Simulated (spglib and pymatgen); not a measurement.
# Rb2PdCl4 in P4/mmm

Space group P4/mmm (No. 123); a = 7.2505 Å, b = 7.2505 Å, c = 4.3464 Å, α = 90.00°, β = 90.00°, γ = 90.00°

```
atom  site  symmetry       x       y       z
----  ----  --------  ------  ------  ------
Rb      2e      mmm.  0.0000  0.5000  0.5000
Pd      1a     4/mmm  0.0000  0.0000  0.0000
Cl      4j      m.2m  0.2264  0.2264  0.0000
```

All Rb atoms are moved by 0.15 Å along [111], the rest is kept.

### Question
What space group results, and how do the sites split?

### Answer
Monoclinic, point group m (order 2, from 16), Pearson symbol mS14. Sites in one of the equivalent settings:

Space group Cm (No. 8); a = 10.254 Å, b = 10.254 Å, c = 4.346 Å, α = 90.00°, β = 90.00°, γ = 90.00°

```tsv
atom	site	symmetry	x	y	z
Rb	4b	1	0.2635	0.2500	0.5135
Pd	2a	m	0.0000	0.0000	0.0000
Cl	2a	m	0.2264	0.0000	0.0000
Cl	2a	m	0.7736	0.0000	0.0000
Cl	4b	1	0.0000	0.2264	0.0000
```

The structure is the DFT-relaxed one (GGA, GGA+U or r2SCAN) of Materials Project entry mp-1025201. Analysis: spglib and pymatgen, 0.01 Å.
